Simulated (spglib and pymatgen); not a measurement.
This cell was written in a non-standard basis with a shifted origin.

```
NaLaMgWO6
1.0
   -7.43503     2.56217     1.22160
    9.25292     2.73976    -1.24820
  -10.05148    -2.43010    -4.29096
La Mg Na O W
2 2 2 12 2
Direct
  0.03268   0.60472   0.40560
  0.54028   0.61992   0.91320
  0.79078   0.11232   0.41130
  0.78218   0.11232   0.90750
  0.53338   0.60612   0.40630
  0.03958   0.61852   0.91250
  0.06398   0.62792   0.16860
  0.99448   0.11232   0.46170
  0.58748   0.11232   0.35260
  0.48418   0.11232   0.16820
  0.57848   0.11232   0.85710
  0.10778   0.11232   0.65010
  0.98548   0.11232   0.96620
  0.54838   0.59672   0.65300
  0.46518   0.11232   0.66870
  0.02458   0.62792   0.66580
  0.08878   0.11232   0.15060
  0.50898   0.59672   0.15020
  0.29678   0.11232   0.91100
  0.27618   0.11232   0.40780
```

Task: Determine the space group and list the independent atoms.

Result: Monoclinic, point group 2/m, Pearson symbol mS40; the primitive cell holds 20 atoms. Sites, in one of the equivalent choices of origin:

Space group C2/m (No. 12); a = 7.884 Å, b = 7.969 Å, c = 7.958 Å, α = 90.00°, β = 90.07°, γ = 90.00°

```
atom  site  symmetry       x       y       z
----  ----  --------  ------  ------  ------
Na      4h         2  0.5000  0.2531  0.5000
La      4g         2  0.0000  0.2462  0.0000
Mg      4i         m  0.2519  0.0000  0.2562
W       4i         m  0.2484  0.0000  0.7381
O       4i         m  0.3023  0.0000  0.5103
O       4i         m  0.0093  0.5000  0.1880
O       8j         1  0.2486  0.2578  0.2289
O       4i         m  0.0088  0.0000  0.7065
O       4i         m  0.3068  0.5000  0.0058
```

Coordinates from mp-558194 of the Materials Project (computed, not measured). (spglib and pymatgen; tolerance 0.01 Å.)
